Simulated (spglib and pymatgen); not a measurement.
# Zr₂Al₃Co in R-3m

Space group R-3m, hexagonal axes (No. 166); a = b = 5.2505 Å, c = 12.5889 Å, α = β = 90.00°, γ = 120.00°

```json
[
 {"atom": "Zr", "site": "6c", "symmetry": "3m", "x": "0.0000", "y": "0.0000", "z": "0.3731"},
 {"atom": "Al", "site": "9d", "symmetry": ".2/m", "x": "0.5000", "y": "0.5000", "z": "0.5000"},
 {"atom": "Co", "site": "3a", "symmetry": "-3m", "x": "0.0000", "y": "0.0000", "z": "0.0000"}
]
```

Problem. List all atoms of the conventional cell.

Solution. 18 atoms, in fractional coordinates:

```
atom       x       y       z
----  ------  ------  ------
Zr    0.0000  0.0000  0.3731
Zr    0.0000  0.0000  0.6269
Zr    0.3333  0.6667  0.0398
Zr    0.3333  0.6667  0.2936
Zr    0.6667  0.3333  0.7064
Zr    0.6667  0.3333  0.9602
Al    0.0000  0.5000  0.5000
Al    0.1667  0.3333  0.8333
Al    0.1667  0.8333  0.8333
Al    0.3333  0.1667  0.1667
Al    0.5000  0.0000  0.5000
Al    0.5000  0.5000  0.5000
Al    0.6667  0.8333  0.8333
Al    0.8333  0.1667  0.1667
Al    0.8333  0.6667  0.1667
Co    0.0000  0.0000  0.0000
Co    0.3333  0.6667  0.6667
Co    0.6667  0.3333  0.3333
```

Structure: Materials Project mp-1215510, relaxed with DFT. By spglib and pymatgen, symprec 0.01 Å.
